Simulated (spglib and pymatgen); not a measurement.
Ti5CuBi3 in P6₃/mcm

Space group P6₃/mcm (No. 193); a = b = 8.3491 Å, c = 5.5855 Å, α = β = 90.00°, γ = 120.00°

```json
[
 {"atom": "Ti", "site": "6g", "symmetry": "m2m", "x": "0.2623", "y": "0.2623", "z": "0.2500"},
 {"atom": "Ti", "site": "4d", "symmetry": "3.2", "x": "0.3333", "y": "0.6667", "z": "0.0000"},
 {"atom": "Cu", "site": "2b", "symmetry": "-3.m", "x": "0.0000", "y": "0.0000", "z": "0.0000"},
 {"atom": "Bi", "site": "6g", "symmetry": "m2m", "x": "0.6173", "y": "0.6173", "z": "0.2500"}
]
```

In the conventional cell, repeated periodically, the Bi atom at (0.6173, 0.6173, 0.2500) of the first cell is replaced by Sc; no atom relaxes.

### Question
Which space group has the crystal after this change?

### Answer
Orthorhombic, point group mm2 (order 4, from 24), Pearson symbol oS36. Geometry alone; nothing is said of energy. Sites in one of the equivalent settings:

Space group Amm2 (No. 38); a = 5.5855 Å, b = 14.4610 Å, c = 8.3491 Å, α = 90.00°, β = 90.00°, γ = 90.00°

```tsv
atom	site	symmetry	x	y	z
Ti	4d	m..	0.0000	0.3688	0.3688
Ti	4e	m..	0.5000	0.1312	0.1312
Ti	2a	mm2	0.0000	0.0000	0.2623
Ti	2b	mm2	0.5000	0.5000	0.2377
Ti	8f	1	0.2500	0.3333	0.0000
Cu	4c	.m.	0.2500	0.0000	0.0000
Bi	4d	m..	0.0000	0.1913	0.1913
Bi	4e	m..	0.5000	0.3087	0.3087
Sc	2a	mm2	0.0000	0.0000	0.6173
Bi	2b	mm2	0.5000	0.5000	0.8827
```

The structure is the DFT-relaxed one (GGA, GGA+U or r2SCAN) of Materials Project entry mp-1208323. By spglib and pymatgen, symprec 0.01 Å.
